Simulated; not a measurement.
Unnamed-code run on Ni3Si (P4mm, 4 atoms in the cell): self-consistent single point.

Level of theory: PBE (plane waves, PAW; the unnamed code).

```xyz
4
Lattice="3.5276 0.0000 0.0000 0.0000 3.5276 0.0000 0.0000 0.0000 3.5276" Properties=species:S:1:pos:R:3 pbc="T T T"
Si     0.0000     0.0000     0.0500
Ni     0.0000     1.7638     1.7638
Ni     1.7638     0.0000     1.7638
Ni     1.7638     1.7638     0.0000
```

Reference input (self-consistent single point, DFT, PBE, plane waves, default PAW files): basis.ecutwfc = 420 eV; kpoints.mp_grid.grid = 9 9 9; hamiltonian.xc = pbe; hamiltonian.pseudopotentials = {kind: paw} (the program's default PAW files); scf.occupations.method = gaussian; scf.occupations.width = 0.1 eV. This run's input differs from it in these lines:

Input for the unnamed code:
```diff
@@ -13,3 +13,3 @@
 kpoints:
-  mp_grid: { grid: [9, 9, 9] }
+  mp_grid: { grid: [15, 15, 15] }
 hamiltonian:
@@ -18,3 +18,3 @@
 scf:
-  occupations: { method: gaussian, width: 0.1 }
+  occupations: { method: cold, width: 0.1 }
 output:
```

Log, with long lists cut:

```
SCF iter   1: F=—  HF=-18156.784399 eV  |F-HF|=—  |Δ(HF+E_count)|=         —  Δρ=3.31e-3  dr2=5.26e-3  ethr=1.77e-3  ⟨swp⟩=5.1  Hψ=35527  notcnv=0
all-band conjugate gradients solve this SCF's bands
preconditioner: auto → Kerker (q_TF=auto, 2.858 Å⁻¹)
SCF iter   2: F=—  HF=-18156.784435 eV  |F-HF|=—  |Δ(HF+E_count)|=   3.65e-5  S|Δr|=    0.00e0  Δρ=1.85e-3  dr2=1.87e-3  ethr=9.07e-6  ⟨swp⟩=2.0  Hψ=19561  notcnv=0
SCF iter   3: F=—  HF=-18156.784095 eV  |F-HF|=—  |Δ(HF+E_count)|=   3.40e-4  S|Δr|=    0.00e0  Δρ=9.27e-4  dr2=3.83e-4  ethr=3.22e-6  ⟨swp⟩=2.4  Hψ=13477  notcnv=0
SCF iter   4: F=—  HF=-18156.784025 eV  |F-HF|=—  |Δ(HF+E_count)|=   7.00e-5  S|Δr|=    0.00e0  Δρ=3.02e-4  dr2=5.42e-5  ethr=6.60e-7  ⟨swp⟩=2.0  Hψ=13376  notcnv=0
SCF iter   5: F=—  HF=-18156.783920 eV  |F-HF|=—  |Δ(HF+E_count)|=   1.05e-4  S|Δr|=    0.00e0  Δρ=7.16e-5  dr2=1.73e-6  ethr=9.35e-8  ⟨swp⟩=2.0  Hψ=12695  notcnv=0
SCF iter   6: F=-18156.783920 eV  HF=-18156.783920 eV  |F-HF|=5.63e-8  |Δ(HF+E_count)|=   9.22e-8  S|Δr|=    0.00e0  Δρ=1.46e-5  dr2=9.36e-8  ethr=1.72e-10  ⟨swp⟩=6.7  Hψ=48682  notcnv=0
SCF 1 converged in 6 iterations: F = -18156.783920 eV  dr2 = 9.36e-8
Stability not checked (fill_not_monotonic)
Free energy (F): -18156.783920 eV
Internal energy: -18156.788964 eV  (E = F + TS)
E sigma→0 (E₀):  -18156.785601 eV
Entropy (-TS):   0.005044 eV (1.261 meV/atom)
Fermi energy:    17.103438 eV
--- Forces (eV/Å), atoms counted from 1 ---
  atom   1  Si    -0.00000000     0.00000000    -0.22842357
  atom   2  Ni     0.00000000     0.00000000     0.12334193
  atom   3  Ni     0.00000000     0.00000000     0.12334193
  atom   4  Ni     0.00000000     0.00000000    -0.01824820
--- Stress (GPa, compression-positive) ---
       -3.646349       0.000000      -0.000000
        0.000000      -3.646349       0.000000
        0.000000       0.000000      -3.596128
  P = ⅓ Tr σ = -3.6296 GPa (-36.296 kbar)
  The stress holds the Pulay correction. Without it, at fixed plane waves, as pw.x and ABINIT print it: P = -3.6800 GPa
```

The run converged in 6 iterations. Against the reference run the free energy goes up by 1.7 meV/atom, the pressure moves little (-3.58 to -3.63 GPa) and the largest force moves little (0.229 to 0.228 eV/Å).

The starting cell has typed, rounded lattice constants, without a prior relaxation at this level. Its lattice was rescaled by up to half a per cent. One atom was moved a little off its site on purpose. Spin polarisation is off. With a pressure of about -4 GPa the cell is away from its equilibrium volume at this level. The unnamed code's pressure includes its estimate of the finite-basis (Pulay) stress.
